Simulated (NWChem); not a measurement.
System: CH6F2Si2; SMILES F[SiH2][C@H](F)[SiH3]

```xyz
11

F     -0.8619     1.7100    -0.7457
Si     0.1954     1.3693     0.4443
C      0.6316    -0.4655     0.3832
F      1.6142    -0.6900    -0.5847
Si    -0.8329    -1.6343     0.0207
H     -0.4740     1.6665     1.7414
H      1.4132     2.1961     0.2362
H      1.0486    -0.7359     1.3745
H     -0.3673    -3.0472     0.1303
H     -1.9010    -1.3739     1.0333
H     -1.3545    -1.3815    -1.3506
```
Atoms are numbered in this order, from 1.

Results from NWChem. Geometry: optimised at PBE0/def2-SVP. Total energies compare along this basis series because the functional is fixed.

```csv
level,basis functions,energy (Ha),highest occupied level (eV),orbital gap (eV),dipole (D),relative time
Hartree-Fock/pcseg-1,108,-818.0241,-11.96,15.08,2.70,5
Hartree-Fock/aug-pcseg-1,177,-818.0453,-11.89,12.63,2.32,10
Hartree-Fock/pcseg-2,242,-818.2606,-11.88,14.49,2.40,30
Hartree-Fock/STO-3G,39,-808.1946,-8.63,20.70,1.52,1
Hartree-Fock/def2-SVP,108,-817.7648,-11.93,15.75,2.44,4
```

Relative times are rough (shared machine, one core).
